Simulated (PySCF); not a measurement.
Gas-phase reaction: C2H5 + CH → C3H6 (cyclic)

Energies from PySCF (xtb for GFN2), thermal terms from the rigid-rotor harmonic-oscillator model, ideal gas at 1 bar. Table values come from the NASA 1993 polynomials. S°(298 K) at PBE0/def2-TZVP differs from the NASA 1993 table for C2H5 (+9 J/mol/K); whether the harmonic model or the table's entry is off was not settled. † marks an energy on the PBE0/def2-TZVP geometry and frequencies; other levels use their own. Open shells (unrestricted): C2H5 (multiplicity 2), CH (multiplicity 2, electronic degeneracy 4); the rest are closed-shell singlets. GFN2 has no spin-polarisation term. Spin-orbit splitting is ignored; it lowers the true energy and changes the entropy of CH. B3LYP is the form with VWN-RPA correlation. The harmonic model lacks anharmonicity and excited electronic states, which grow with temperature; levels with a mode under 35 cm⁻¹ are left out. Internal rotation in C2H5 is treated as a harmonic vibration of one conformer, which makes the entropy rough. The table's entry may be an old estimate for C2H5, CH (not checked at source). Warning, spin contamination: CH (B3LYP/def2-TZVP†, PBE/def2-TZVP†, PBE0/def2-QZVP†, LDA/def2-TZVP†).

```tsv
level	ΔH°(298 K), kJ	minus table	ΔG°(1600 K), kJ
table	-662.7	-	-345.9
B3LYP/def2-TZVP†	-635.1	27.6	-295.9
GFN2-xTB	-840.2	-177.5	-494.5
PBE/def2-TZVP†	-687.5	-24.8	-348.2
PBE0/def2-QZVP†	-676.4	-13.7	-337.2
LDA/def2-TZVP†	-802.3	-139.6	-463.0
```
